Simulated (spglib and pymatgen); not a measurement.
```cif
data_Bi12K20Sn4
_chemical_formula_sum 'K20 Sn4 Bi12'
_space_group_name_H-M_alt 'P21/c'
_space_group_IT_number 14
_space_group_name_Hall '-P 2ybc'
_cell_length_a 10.25989
_cell_length_b 8.95812
_cell_length_c 19.50411
_cell_angle_alpha 90.000
_cell_angle_beta 121.626
_cell_angle_gamma 90.000
loop_
_atom_site_label
_atom_site_type_symbol
_atom_site_symmetry_multiplicity
_atom_site_Wyckoff_symbol
_atom_site_fract_x
_atom_site_fract_y
_atom_site_fract_z
_atom_site_occupancy
K1 K 4 e 0.15590 0.68320 0.07820 1
K2 K 4 e 0.25940 0.01810 0.42390 1
K3 K 4 e 0.54960 0.49670 0.24350 1
K4 K 4 e 0.16390 0.33910 0.23930 1
K5 K 4 e 0.87650 0.00170 0.08670 1
Sn1 Sn 4 e 0.51520 0.14650 0.08810 1
Bi1 Bi 4 e 0.51430 0.30850 0.43310 1
Bi2 Bi 4 e 0.23730 0.26470 0.08110 1
Bi3 Bi 4 e 0.18820 0.73950 0.27000 1
```

Task: Decompose the zone-centre vibrations into irreducible representations and say which are IR or Raman active.

Result: Point group 2/m, 36 atoms in the primitive cell, 108 modes. Γ = 27Ag + 27Bg + 27Au + 27Bu. Acoustic: Au + 2Bu. IR active: 26Au + 25Bu. Raman active: 27Ag + 27Bg. Silent: none. (Labels as in phonopy's character tables, standard setting.)

The structure is the DFT-relaxed one (GGA, GGA+U or r2SCAN) of Materials Project entry mp-29387. By spglib and pymatgen, symprec 0.01 Å.
